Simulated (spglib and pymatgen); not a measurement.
This cell was written in a non-standard basis with a shifted origin.

```
CELL_PARAMETERS angstrom
     -2.71336     4.69967    -8.63709
      2.71336    -4.69967     0.00000
     -8.14007     4.69967    -8.63709
ATOMIC_POSITIONS crystal
  Re 0.17455 0.52020 0.43715
  Re 0.32849 0.67414 0.78321
  Re 0.25152 0.59717 0.61018
  Re 0.17455 0.00111 0.43715
  Re 0.32849 0.19323 0.78321
  Re 0.84758 0.67414 0.26412
  Re 0.75152 0.09717 0.61018
  Re 0.65546 0.52020 0.95624
  Yb 0.64710 0.99276 0.27685
  Yb 0.02260 0.36826 0.27685
  Yb 0.48043 0.82609 0.94351
  Yb 0.85593 0.20159 0.94351
```

Task: What is the symmetry of this crystal? Give space group, standard cell and sites.

Result: Hexagonal, point group 6/mmm, Pearson symbol hP12; the primitive cell holds 12 atoms. Sites, in one of the equivalent choices of origin:

Space group P6₃/mmc (No. 194); a = 5.427 Å, b = 5.427 Å, c = 8.637 Å, α = 90.00°, β = 90.00°, γ = 120.00°

| atom | site | symmetry | x | y | z |
|---|---|---|---|---|---|
| Yb | 4f | 3m. | 0.3333 | 0.6667 | 0.0623 |
| Re | 2a | -3m. | 0.0000 | 0.0000 | 0.0000 |
| Re | 6h | mm2 | 0.3461 | 0.1730 | 0.2500 |

Structure: Materials Project mp-1102695, relaxed with DFT. Analysis: spglib and pymatgen, 0.01 Å.
